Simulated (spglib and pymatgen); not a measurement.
Space group P1 (No. 1); a = 6.591 Å, b = 6.612 Å, c = 7.014 Å, α = 65.95°, β = 85.48°, γ = 81.85°

```csv
atom,site,symmetry,x,y,z
Na,1a,1,0.2573,0.1824,0.3969
Na,1a,1,0.5411,0.5766,0.0893
Zr,1a,1,0.0123,0.9724,0.0045
Ni,1a,1,0.6976,0.7924,0.4542
P,1a,1,0.2225,0.6788,0.4561
P,1a,1,0.9701,0.5389,0.8597
P,1a,1,0.4958,0.1195,0.9738
P,1a,1,0.7335,0.2460,0.5599
O,1a,1,0.0445,0.6716,0.9720
O,1a,1,0.7482,0.4892,0.4171
O,1a,1,0.3798,0.8146,0.4804
O,1a,1,0.2967,0.5230,0.3534
O,1a,1,0.7625,0.6438,0.7635
O,1a,1,0.1389,0.5297,0.6870
O,1a,1,0.0260,0.8412,0.3434
O,1a,1,0.5583,0.2527,0.7354
O,1a,1,0.6870,0.9507,0.0825
O,1a,1,0.3290,0.9762,0.9669
O,1a,1,0.9700,0.2927,0.0115
O,1a,1,0.9325,0.1317,0.6897
O,1a,1,0.4206,0.2806,0.0690
O,1a,1,0.6684,0.1089,0.4530
```

Question: List the strongest reflections for neutron radiation (λ = 1.5401 Å).

Answer: Simulated powder pattern, neutron, λ = 1.5401 Å (kinematic, ideal powder, no thermal factors, coherent scattering alone; the 30 strongest lines at most, above 1 %, up to 2θ = 90°):

| 2θ (°) | I/Imax (%) | hkl |
|---|---|---|
| 15.66 | 85 | (011) |
| 19.63 | 52 | (-1 0 1) |
| 27.29 | 64 | (021) |
| 27.83 | 87 | (002) |
| 28.43 | 41 | (1 -1 1) |
| 28.75 | 66 | (121) |
| 30.43 | 100 | (201) |
| 31.03 | 80 | (-2 0 1) |
| 36.71 | 47 | (0 -1 2) |
| 37.84 | 50 | (2 -1 1) |
| 41.48 | 40 | (300) |
| 41.54 | 59 | (031) |
| 42.30 | 53 | (003) |
| 42.43 | 38 | (310) |
| 42.59 | 31 | (032) |
| 51.28 | 40 | (-3 0 2) |
| 53.17 | 44 | (0 -3 1) |
| 55.44 | 40 | (331) |
| 56.03 | 42 | (142) |
| 57.45 | 53 | (034) |
| 58.17 | 46 | (2 1 -3) |
| 64.67 | 38 | (-3 3 1) |
| 66.98 | 39 | (1 -3 2) |
| 67.65 | 45 | (413) |
| 73.33 | 36 | (3 -3 1)+(053) |
| 75.81 | 33 | (3 3 -2)+(045) |
| 77.98 | 34 | (-3 4 2) |
| 78.41 | 55 | (434) |
| 79.84 | 33 | (3 4 -1) |
| 83.66 | 32 | (136)+(1 -5 0) |

Coordinates from mp-18984 of the Materials Project (computed, not measured). Analysis: spglib and pymatgen, 0.01 Å.
